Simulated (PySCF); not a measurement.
Gas-phase reaction: Cu₂ + I₂ → 2 CuI

Energies from PySCF, thermal terms from the rigid-rotor harmonic-oscillator model, ideal gas at 1 bar. † marks an energy on the PBE0/def2-TZVP geometry and frequencies. CCSD(T) freezes the core. All species are closed-shell singlets. I: scalar-relativistic def2 core potential, no spin-orbit coupling. Cu: all electrons, no relativistic terms. CCSD(T) isn't extrapolated to the basis-set limit. Warning, large T1 diagnostic: Cu₂ (CCSD(T)/def2-TZVPP†).

```
level                ΔH°(298 K), kJ
-------------------  --------------
BLYP/def2-TZVP†                 [?]
CCSD(T)/def2-TZVPP†            -221
M06-2X/def2-TZVP†               [?]
PBE0/def2-QZVP†                -211
PBE0/def2-SVP†                 -234
```

**Question.** Fill in the missing entries.

**Answer.** 
- BLYP/def2-TZVP†, ΔH°(298 K), kJ: -154
- M06-2X/def2-TZVP†, ΔH°(298 K), kJ: -223
